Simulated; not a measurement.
Breaking a bond: OH, doublet.

Levels of theory: NEVPT2 = SC NEVPT2 on CASSCF(7,5)/cc-pVDZ, frozen core; UCCSD(T) = CCSD(T) on UHF/cc-pVDZ, frozen core; UKS-BLYP = unrestricted BLYP/cc-pVDZ run with an electronic-structure code; UKS-PBE = unrestricted PBE/cc-pVDZ; MRCISD+Q = FIC MRCISD+Q on CASSCF(7,5)/cc-pVDZ, frozen core; NEVPT4(SD) = unnamed code with FIC NEVPT4(SD) on CASSCF(7,5)/cc-pVDZ, frozen core; UCCSDT(Q) = CCSDT(Q) on UHF/cc-pVDZ, frozen core; FCI = unnamed code with full CI/cc-pVDZ, frozen core.

Cost and accuracy over the 23 points of the scan, with FCI as yardstick. Costs are rough ratios of core time on shared cores, each with its mean field (Kohn-Sham runs search longer for lower solutions than correlated ones do); the miss is the largest error against full CI of the curve after the mean shift, in mEh.

Question: Which of them comes closest to FCI within 8 times the cost of the cheapest?

Answer: NEVPT4(SD), 0.5 mEh off at most.

```csv
level,relative cost,largest error
NEVPT2,1,1.4
UCCSD(T),2,3.1
UKS-BLYP,2,12.0
UKS-PBE,3,11.7
MRCISD+Q,3,0.6
NEVPT4(SD),3,0.5
UCCSDT(Q),20,0.1
```

Costs within a factor of two of each other count as equal.

The unrestricted determinant behind UCCSD(T), UCCSDT(Q) is spin-contaminated at 1.32 to 3.88 Å (<S²> up to 1.8, against 0.75 for a pure doublet). The unrestricted determinant behind UKS-BLYP, UKS-PBE is spin-contaminated at 1.73 to 3.88 Å (<S²> up to 1.7, against 0.75 for a pure doublet).
